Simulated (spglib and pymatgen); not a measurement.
Simulated powder pattern, Cu Kα, λ = 1.54184 Å (kinematic, ideal powder, no thermal factors, no anomalous dispersion; the 14 strongest lines at most, above 1 %, up to 2θ = 90°):

```csv
2θ (°),I/Imax (%)
17.90,100
19.05,22
19.94,40
22.44,29
26.25,20
30.79,13
33.72,20
33.85,40
35.44,23
41.25,22
41.45,43
45.40,17
59.35,16
60.47,13
```

**Question.** Pick the candidate that matches the pattern.
A. Li2BiO3, Cmmm (No. 65), a = 4.3872 Å, b = 9.7401 Å, c = 3.4287 Å, α = β = γ = 90.00°
B. Hf3GeO8, I-42m (No. 121), a = b = 4.9658 Å, c = 10.3880 Å, α = β = γ = 90.00°
C. LiNbO3, P2₁/c (No. 14), a = 6.1867 Å, b = 8.2658 Å, c = 9.5093 Å, α = γ = 90.00°, β = 90.06°
D. Li2HfO3, C2/m (No. 12), a = 5.3990 Å, b = 9.3181 Å, c = 5.2799 Å, α = γ = 90.00°, β = 110.16°

**Answer.** D, Li2HfO3, C2/m (No. 12), a = 5.3990 Å, b = 9.3181 Å, c = 5.2799 Å, α = γ = 90.00°, β = 110.16°

Other candidates: Hf3GeO8, DFT-relaxed, Materials Project mp-1212158; LiNbO3, DFT-relaxed, Materials Project mp-1196213; Li2BiO3, DFT-relaxed, Materials Project mp-753162.

Structure: Materials Project mp-756597, relaxed with DFT. By spglib and pymatgen, symprec 0.01 Å.
